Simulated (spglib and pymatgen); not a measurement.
**Zr: a form to analyse**

This cell was written in a non-standard basis with a shifted origin.

```
Zr
1.0
   -4.27043    -2.04280     3.46273
    2.81754     1.98518     4.74559
   -2.22171     3.80982     3.86644
Zr
6
Cartesian
 -2.69580  -0.22349   4.31415
 -1.67144   2.70282   4.51600
  0.70807   3.38637   6.44281
 -2.25777   1.07815   7.13293
 -4.56609   1.99885   5.49954
  0.19885   0.48049   3.33062
```

Q: Determine the space group and list the independent atoms.

A: Orthorhombic, point group mmm, Pearson symbol oI12; the primitive cell holds 6 atoms. Sites, in one of the equivalent choices of origin:

Space group Ibam (No. 72); a = 5.4310 Å, b = 8.3361 Å, c = 6.2140 Å, α = β = γ = 90.00°

```
atom  site  symmetry       x       y       z
----  ----  --------  ------  ------  ------
Zr      4a       222  0.0000  0.0000  0.2500
Zr      8j       ..m  0.0783  0.3227  0.0000
```

The structure is the DFT-relaxed one (GGA, GGA+U or r2SCAN) of Materials Project entry mp-1077723. Worked out with spglib and pymatgen to 0.01 Å.
